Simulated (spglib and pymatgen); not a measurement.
Space group P2₁/c (No. 14); a = 5.667 Å, b = 5.639 Å, c = 5.643 Å, α = γ = 90.00°, β = 90.05°

```
atom  site  symmetry       x       y       z
----  ----  --------  ------  ------  ------
Co      2d        -1  0.5000  0.0000  0.5000
Rh      2a        -1  0.0000  0.0000  0.0000
S       4e         1  0.1118  0.1066  0.3936
S       4e         1  0.6030  0.1082  0.1092
```

Problem. Decompose the zone-centre vibrations into irreducible representations and say which are IR or Raman active.

Solution. Point group 2/m, 12 atoms in the primitive cell, 36 modes. Γ = 6Ag + 6Bg + 12Au + 12Bu. Acoustic: Au + 2Bu. IR active: 11Au + 10Bu. Raman active: 6Ag + 6Bg. Silent: none. (Labels as in phonopy's character tables, standard setting.)

Coordinates from mp-1226106 of the Materials Project (computed, not measured). Worked out with spglib and pymatgen to 0.01 Å.
